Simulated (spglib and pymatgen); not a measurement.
**K3Cu2(BiS2)5 structure problem**

Input:

```xyz
40
Lattice="14.2829 0.0000 0.0000 0.0000 17.7883 0.0000 0.0000 0.0000 4.0348" Properties=species:S:1:pos:R:3 pbc="T T T"
K     13.9258     4.3866     2.0174
K      0.3571    13.4017     2.0174
K      6.7844     4.5075     0.0000
K      7.4985    13.2807     0.0000
K      7.1415     0.0000     2.0174
K      0.0000     8.8941     0.0000
Cu     3.1065     4.3955     0.0000
Cu    11.1764    13.3928     0.0000
Cu    10.2480     4.4987     2.0174
Cu     4.0349    13.2896     2.0174
Bi    10.2851     7.1687     0.0000
Bi     3.9978    10.6196     0.0000
Bi     3.1437     1.7255     2.0174
Bi    11.1392    16.0628     2.0174
Bi     3.2994     7.0459     2.0174
Bi    10.9836    10.7423     2.0174
Bi    10.4408     1.8482     0.0000
Bi     3.8421    15.9401     0.0000
Bi     7.1415     8.8941     2.0174
Bi     0.0000     0.0000     0.0000
S     11.4220     4.7335     0.0000
S      2.8609    13.0548     0.0000
S      4.2806     4.1607     2.0174
S     10.0023    13.6276     2.0174
S      1.7625    16.8348     2.0174
S     12.5204     0.9535     2.0174
S      8.9040     9.8476     0.0000
S      5.3789     7.9407     0.0000
S      9.4539    17.1408     0.0000
S      4.8291     0.6475     0.0000
S      2.3124     9.5416     2.0174
S     11.9705     8.2466     2.0174
S      5.7946    11.3881     2.0174
S      8.4883     6.4002     2.0174
S     12.9360    15.2944     0.0000
S      1.3469     2.4939     0.0000
S      1.6782     6.2401     0.0000
S     12.6047    11.5481     0.0000
S      8.8197     2.6540     2.0174
S      5.4632    15.1343     2.0174
```

**Question.** What is the symmetry of this crystal? Give space group, standard cell and sites.

**Answer.** Orthorhombic, point group mmm, Pearson symbol oP40; the primitive cell holds 40 atoms. Sites, in one of the equivalent choices of origin:

Space group Pnnm (No. 58); a = 14.283 Å, b = 17.788 Å, c = 4.035 Å, α = 90.00°, β = 90.00°, γ = 90.00°

```json
[
 {"atom": "K", "site": "4g", "symmetry": "..m", "x": "0.4750", "y": "0.2534", "z": "0.0000"},
 {"atom": "K", "site": "2c", "symmetry": "..2/m", "x": "0.0000", "y": "0.5000", "z": "0.0000"},
 {"atom": "Cu", "site": "4g", "symmetry": "..m", "x": "0.2175", "y": "0.2471", "z": "0.0000"},
 {"atom": "Bi", "site": "4g", "symmetry": "..m", "x": "0.2201", "y": "0.0970", "z": "0.5000"},
 {"atom": "Bi", "site": "4g", "symmetry": "..m", "x": "0.7310", "y": "0.1039", "z": "0.0000"},
 {"atom": "Bi", "site": "2a", "symmetry": "..2/m", "x": "0.0000", "y": "0.0000", "z": "0.0000"},
 {"atom": "S", "site": "4g", "symmetry": "..m", "x": "0.2003", "y": "0.7339", "z": "0.0000"},
 {"atom": "S", "site": "4g", "symmetry": "..m", "x": "0.3766", "y": "0.4464", "z": "0.0000"},
 {"atom": "S", "site": "4g", "symmetry": "..m", "x": "0.3381", "y": "0.0364", "z": "0.0000"},
 {"atom": "S", "site": "4g", "symmetry": "..m", "x": "0.0943", "y": "0.1402", "z": "0.0000"},
 {"atom": "S", "site": "4g", "symmetry": "..m", "x": "0.1175", "y": "0.3508", "z": "0.0000"}
]
```

Coordinates from mp-556522 of the Materials Project (computed, not measured). (spglib and pymatgen; tolerance 0.01 Å.)
